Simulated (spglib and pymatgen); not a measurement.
Space group P-1 (No. 2); a = 5.1441 Å, b = 7.9810 Å, c = 15.7724 Å, α = 84.24°, β = 83.99°, γ = 80.43°

| atom | site | symmetry | x | y | z |
|---|---|---|---|---|---|
| Cs | 2i | 1 | 0.3246 | 0.2560 | 0.0118 |
| Cs | 2i | 1 | 0.2664 | 0.3016 | 0.5298 |
| Ti | 2i | 1 | 0.4455 | 0.0586 | 0.2607 |
| P | 2i | 1 | 0.8769 | 0.2221 | 0.3519 |
| P | 2i | 1 | 0.6681 | 0.4075 | 0.1951 |
| P | 2i | 1 | 0.3146 | 0.6730 | 0.2871 |
| P | 2i | 1 | 0.0204 | 0.9013 | 0.1631 |
| O | 2i | 1 | 0.7124 | 0.0869 | 0.3336 |
| O | 2i | 1 | 0.2123 | 0.6957 | 0.5681 |
| O | 2i | 1 | 0.8521 | 0.3635 | 0.2708 |
| O | 2i | 1 | 0.1699 | 0.1443 | 0.3466 |
| O | 2i | 1 | 0.5141 | 0.5933 | 0.2116 |
| O | 2i | 1 | 0.8153 | 0.4187 | 0.1105 |
| O | 2i | 1 | 0.4630 | 0.2879 | 0.2082 |
| O | 2i | 1 | 0.5664 | 0.1754 | 0.6915 |
| O | 2i | 1 | 0.0584 | 0.7478 | 0.2398 |
| O | 2i | 1 | 0.2596 | 0.5494 | 0.3590 |
| O | 2i | 1 | 0.1195 | 0.8359 | 0.0797 |
| O | 2i | 1 | 0.2756 | 0.0320 | 0.8268 |
| O | 2i | 1 | 0.1767 | 0.0352 | 0.1883 |

Q: Which lines does a powder of this crystal give with Ag Kα radiation (λ = 0.560885 Å)?

A: Simulated powder pattern, Ag Kα, λ = 0.560885 Å (kinematic, ideal powder, no thermal factors, no anomalous dispersion; the 30 strongest lines at most, above 1 %, up to 2θ = 30°):

| 2θ (°) | d (Å) | I/Imax (%) | hkl |
|---|---|---|---|
| 5.56 | 5.786 | 16 | (012) |
| 7.65 | 4.205 | 37 | (112) |
| 8.10 | 3.972 | 19 | (1 -1 0) |
| 8.20 | 3.921 | 41 | (020) |
| 8.23 | 3.907 | 42 | (004) |
| 8.58 | 3.748 | 66 | (1 1 -2) |
| 8.98 | 3.581 | 14 | (1 -1 2) |
| 9.19 | 3.502 | 100 | (-1 1 2) |
| 9.49 | 3.391 | 90 | (0 -2 2) |
| 9.90 | 3.251 | 74 | (122) |
| 9.95 | 3.234 | 62 | (104) |
| 10.09 | 3.188 | 23 | (114) |
| 11.13 | 2.893 | 19 | (024) |
| 11.32 | 2.843 | 12 | (-1 2 1) |
| 11.40 | 2.825 | 24 | (1 -1 4) |
| 11.50 | 2.799 | 28 | (1 1 -4) |
| 12.32 | 2.614 | 14 | (030)+(031) |
| 12.75 | 2.526 | 12 | (200) |
| 12.76 | 2.523 | 20 | (210) |
| 12.95 | 2.487 | 14 | (212)+(130) |
| 13.04 | 2.469 | 22 | (202) |
| 13.29 | 2.424 | 15 | (-1 1 5) |
| 14.08 | 2.289 | 14 | (1 3 -2) |
| 14.37 | 2.242 | 16 | (214)+(2 -1 2) |
| 14.61 | 2.206 | 19 | (126)+(1 -1 6) |
| 14.75 | 2.185 | 13 | (1 -3 0) |
| 14.98 | 2.151 | 15 | (-1 1 6)+(2 -1 3) |
| 18.78 | 1.718 | 13 | (1 1 -8)+(1 -4 1) |
| 19.69 | 1.640 | 16 | (218)+(029) |
| 20.36 | 1.587 | 15 | (324) |

Coordinates from mp-1203715 of the Materials Project (computed, not measured). (spglib and pymatgen; tolerance 0.01 Å.)
